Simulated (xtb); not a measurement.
Cl$_{3}$Gd, multiplicity 8, from a rough starting geometry (GFN-xTB shapes and energies of metal compounds can be far from the true ones) (GFN-xTB holds the 4f electrons in the core, so unpaired electrons go into valence orbitals and the state isn't the physical one); GFN2-xTB (xtb).

The xtb input:
```
$ xtb mol.xyz --gfn 2 --uhf 7 --opt vtight --json

# file mol.xyz
4

Gd    -0.04727619    -0.00657321    -0.00576069
Cl     2.32463767    -0.38345080    -0.63914289
Cl    -0.90324073    -1.00585042     2.03719313
Cl    -1.45535498     1.39024399    -1.37905616
```

It wrote (shortened):

```
   ID    Z sym.   atoms
    1   64 Gd     1
    2   17 Cl     2-4

           -------------------------------------------------
          |                Calculation Setup                |
           -------------------------------------------------

           -------------------------------------------------
          |                 G F N 2 - x T B                 |
           -------------------------------------------------

          ...................................................
          :                      SETUP                      :
          :.................................................:
          :  # basis functions                  40          :
          :  # atomic orbitals                  36          :
          :  # shells                           12          :
          :  # electrons                        24          :
          :  max. iterations                   250          :
          :  Hamiltonian                  GFN2-xTB          :
          :  restarted?                      false          :
          :  GBSA solvation                  false          :
          :  PC potential                    false          :
          :  electronic temp.          300.0000000     K    :
          :  accuracy                    1.0000000          :
          :  -> integral cutoff          0.2500000E+02      :
          :  -> integral neglect         0.1000000E-07      :
          :  -> SCF convergence          0.1000000E-05 Eh   :
          :  -> wf. convergence          0.1000000E-03 e    :
          :  Broyden damping             0.4000000          :
          :  net charge                          0          :
          :  unpaired electrons                  7          :
          ...................................................

 iter      E             dE          RMSdq      gap      omega  full diag
   1     -3.0060792 -0.300608E+01  0.514E+01    0.14       0.0  T
   2     -9.9659879 -0.695991E+01  0.298E+01    0.04       1.0  T
   3    -10.2953465 -0.329359E+00  0.296E+01    0.02       1.0  T
   4    -13.5109764 -0.321563E+01  0.150E+01    0.06       1.0  T
   5    -13.4989432  0.120332E-01  0.170E+01    0.05       1.0  T
   6    -13.5171756 -0.182324E-01  0.142E+01    0.05       1.0  T
   7    -13.5962050 -0.790294E-01  0.157E+01    0.02       1.0  T
   8    -13.8121472 -0.215942E+00  0.142E+01    0.03       1.0  T
   9    -13.7971230  0.150242E-01  0.143E+01    0.03       1.0  T
  10    -13.7389058  0.582173E-01  0.148E+01    0.04       1.0  T
  11    -14.1207226 -0.381817E+00  0.109E+01    0.01       1.0  T
  12    -14.2720931 -0.151370E+00  0.126E+01    0.01       1.0  T
  13    -13.6174802  0.654613E+00  0.158E+01    0.02       1.0  T
  14    -14.2698777 -0.652397E+00  0.136E+01    0.02       1.0  T
  15    -14.2818273 -0.119496E-01  0.129E+01    0.02       1.0  T
  16    -13.5639626  0.717865E+00  0.155E+01    0.02       1.0  T
  17    -13.4616483  0.102314E+00  0.206E+01    0.12       1.0  T
  18    -13.4879550 -0.263067E-01  0.185E+01    0.11       1.0  T
  19    -13.4895708 -0.161580E-02  0.184E+01    0.11       1.0  T
  20    -13.5256124 -0.360416E-01  0.159E+01    0.08       1.0  T
  21    -14.0472747 -0.521662E+00  0.129E+01    0.06       1.0  T
  22    -14.2916432 -0.244369E+00  0.129E+01    0.06       1.0  T
  23    -14.0597906  0.231853E+00  0.128E+01    0.06       1.0  T
  24    -14.2176201 -0.157830E+00  0.122E+01    0.06       1.0  T
  25    -14.2424032 -0.247830E-01  0.123E+01    0.06       1.0  T
  26    -14.2411051  0.129804E-02  0.110E+01    0.05       1.0  T
  27    -13.6134280  0.627677E+00  0.135E+01    0.06       1.0  T
  28    -13.8966206 -0.283193E+00  0.108E+01    0.05       1.0  T
  29    -13.9071825 -0.105620E-01  0.104E+01    0.05       1.0  T
  30    -14.2084935 -0.301311E+00  0.767E+00    0.04       1.0  T
  31    -14.0035090  0.204985E+00  0.103E+01    0.04       1.0  T
  32    -14.2580809 -0.254572E+00  0.832E+00    0.04       1.0  T
[...]
 * total energy  :   -14.5108389 Eh     change       -0.1388357E-03 Eh
 * total energy  :   -14.5109756 Eh     change       -0.1366975E-03 Eh
 * total energy  :   -14.5110750 Eh     change       -0.9945014E-04 Eh
 * total energy  :   -14.5111136 Eh     change       -0.3859988E-04 Eh
 * total energy  :   -14.5111711 Eh     change       -0.5754083E-04 Eh
 * total energy  :   -14.5111978 Eh     change       -0.2664749E-04 Eh
 * total energy  :   -14.5112134 Eh     change       -0.1562204E-04 Eh
 * total energy  :   -14.5112193 Eh     change       -0.5911144E-05 Eh
 * total energy  :   -14.5112217 Eh     change       -0.2412792E-05 Eh
 * total energy  :   -14.5112228 Eh     change       -0.1029393E-05 Eh
 * total energy  :   -14.5112231 Eh     change       -0.3743151E-06 Eh
 * total energy  :   -14.5112232 Eh     change       -0.9143211E-07 Eh
   *** GEOMETRY OPTIMIZATION CONVERGED AFTER 36 ITERATIONS ***
         :: total energy             -14.511223238303 Eh    ::
[...]
         5        2.0000           -0.5077599             -13.8169
         6        2.0000           -0.5041869             -13.7196
         7        1.9998           -0.4906988             -13.3526
         8        1.7559           -0.4836436             -13.1606
         9        1.6629           -0.4832122             -13.1489
        10        1.4638           -0.4824320             -13.1276
        11        1.1176           -0.4806549             -13.0793
        12        1.0000           -0.4446752             -12.1002
        13        0.9980           -0.3157234              -8.5913
        14        0.9937           -0.3146518              -8.5621
        15        0.9803           -0.3135550              -8.5323 (HOMO)
        16        0.0182           -0.3060543              -8.3282 (LUMO)
        17        0.0099           -0.3054663              -8.3122
        18                         -0.0769931              -2.0951
        19                         -0.0444048              -1.2083
        20                         -0.0430965              -1.1727
        21                         -0.0417591              -1.1363
        22                         -0.0417005              -1.1347
        23                         -0.0414238              -1.1272
        24                         -0.0410304              -1.1165
        25                         -0.0396450              -1.0788
        26                         -0.0373009              -1.0150
       ...                                ...                  ...
        36                          1.1616453              31.6100
      -------------------------------------------------------------
                  HL-Gap            0.0075008 Eh            0.2041 eV
             Fermi-level           -0.3962067 Eh          -10.7813 eV

     #   Z          covCN         q      C6AA      α(0)
     1  64 Gd       2.146    -0.757   450.497    47.026
     2  17 Cl       0.717     0.268    91.231    14.609
     3  17 Cl       1.325     0.244    92.202    14.691
     4  17 Cl       1.325     0.244    92.196    14.690

 Mol. C6AA /au·bohr⁶  :       2441.977742
 Mol. C8AA /au·bohr⁸  :     221769.764125
 Mol. α(0) /au        :         91.015940

Wiberg/Mayer (AO) data.
largest (>0.10) Wiberg bond orders for each atom

 ---------------------------------------------------------------------------
     #   Z sym  total        # sym  WBO       # sym  WBO       # sym  WBO
 ---------------------------------------------------------------------------
     1  64 Gd   1.340 --     2 Cl   0.483     4 Cl   0.428     3 Cl   0.428
     2  17 Cl   0.870 --     1 Gd   0.483     4 Cl   0.194     3 Cl   0.194
     3  17 Cl   1.309 --     4 Cl   0.687     1 Gd   0.428     2 Cl   0.194
     4  17 Cl   1.309 --     3 Cl   0.687     1 Gd   0.428     2 Cl   0.194
 ---------------------------------------------------------------------------

Topologies differ in total number of bonds
Writing topology from bond orders to xtbtopo.mol

molecular dipole:
                 x           y           z       tot (Debye)
 q only:       -0.771       0.128       0.149
   full:       -0.174       0.023       0.030       0.452
molecular quadrupole (traceless):
                xx          xy          yy          xz          yz          zz
 q only:       10.405      -3.972      -6.008      -3.786      -1.171      -4.397
  q+dip:        6.352      -2.708      -4.022      -2.429      -1.589      -2.330
   full:        0.246      -0.441      -0.551      -0.240      -1.034       0.306

optimized geometry written to: xtbopt.xyz

           -------------------------------------------------
          | TOTAL ENERGY              -14.511223238303 Eh   |
          | GRADIENT NORM               0.000245034454 Eh/α |
          | HOMO-LUMO GAP               0.204106152151 eV   |
           -------------------------------------------------

normal termination of xtb
```
